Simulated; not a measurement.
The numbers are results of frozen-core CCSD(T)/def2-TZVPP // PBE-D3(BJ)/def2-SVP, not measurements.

Input for the program:
```yaml
crystal:
  periodic: [false, false, false]
  atoms:
    - { symbol: Zr, position_ang: [0.195476, 0.122719, 0.092663] }
    - { symbol: O, position_ang: [2.01254, 0.285631, 0.748955] }
    - { symbol: H, position_ang: [2.91571, 0.369556, 1.076263] }
    - { symbol: O, position_ang: [0.059335, -1.43563, -1.052767] }
    - { symbol: H, position_ang: [-0.005791, -2.210593, -1.622925] }
    - { symbol: O, position_ang: [-1.018433, -0.069272, 1.592179] }
    - { symbol: H, position_ang: [-1.622004, -0.166973, 2.33787] }
    - { symbol: O, position_ang: [-0.271505, 1.710207, -0.917683] }
    - { symbol: H, position_ang: [-0.506098, 2.499379, -1.419744] }
basis:
  gaussian: { orbitals: def2-TZVPP }
correlation:
  method: ccsd_t
```

Output:

```
Functional definition: HF
1508 factors; integrals over basis functions are off by at most 7.4e-4 eV
mean field evaluation 1: about -9479.3205 eV, gradient 7.9e1 eV
mean field evaluation 2: about -9479.4476 eV, gradient 7.9e1 eV
mean field evaluation 4: about -9489.2585 eV, gradient 3.0e0 eV
mean field evaluation 8: about -9489.3284 eV, gradient 1.5e-1 eV
mean field evaluation 16: about -9483.8912 eV, gradient 5.9e1 eV
mean field -9489.32848902 eV, -348.7263898737 hartree, gradient 2.0e-6 eV, S^2 0.000000; 0 other end points of the search recorded, 0 dependent functions left out
4 core orbitals not correlated
reference -9489.32848902 eV, -348.7263898737 hartree; 20, 20 occupied and 212, 212 virtual orbitals, 1508 factors
second order -36.02451478 eV of doubles, -0.00000000 eV of singles
cycle   1  -34.89747576 eV  change     1.1e0 eV  update   1.6e-1
cycle   2  -35.73085099 eV  change   -8.3e-1 eV  update   6.2e-2
cycle   3  -35.97061755 eV  change   -2.4e-1 eV  update   2.8e-2
cycle   4  -35.95232682 eV  change    1.8e-2 eV  update   8.4e-3
cycle   5  -35.94207083 eV  change    1.0e-2 eV  update   2.8e-3
cycle   6  -35.94409934 eV  change   -2.0e-3 eV  update   9.0e-4
cycle   7  -35.94372251 eV  change    3.8e-4 eV  update   2.6e-4
cycle   8  -35.94354583 eV  change    1.8e-4 eV  update   7.1e-5
cycle   9  -35.94357260 eV  change   -2.7e-5 eV  update   2.5e-5
perturbative correction -1.41683032 eV, -0.0520675540 hartree
Total energy: -9526.68889194 eV, -350.0993593572 hartree
```

Cost: very roughly 10 core-minutes.
